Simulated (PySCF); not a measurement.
Mg(Br)(SH) (BrHMgS), SMILES [SH][Mg][Br].

Geometry optimised at B3LYP-D3(BJ)/def2-TZVP. The values are those of a single conformer.

These are PySCF with CAM-B3LYP/def2-TZVPD values and carry that method's errors.

Symmetry labels are those of the subgroup Cs that the program uses (full group Cs).

Computed valence orbital energies around the gap with their symmetry:
| orbital | symmetry | energy (eV) |
|---|---|---|
| HOMO−7 | A' | -22.52 |
| HOMO−6 | A' | -21.39 |
| HOMO−5 | A' | -12.62 |
| HOMO−4 | A' | -11.06 |
| HOMO−3 | A' | -9.76 |
| HOMO−2 | A" | -9.71 |
| HOMO−1 | A' | -9.71 |
| HOMO | A" | -8.78 |
| LUMO | A' | -1.00 |
| LUMO+1 | A' | 0.04 |
| LUMO+2 | A" | 0.33 |
| LUMO+3 | A' | 0.72 |
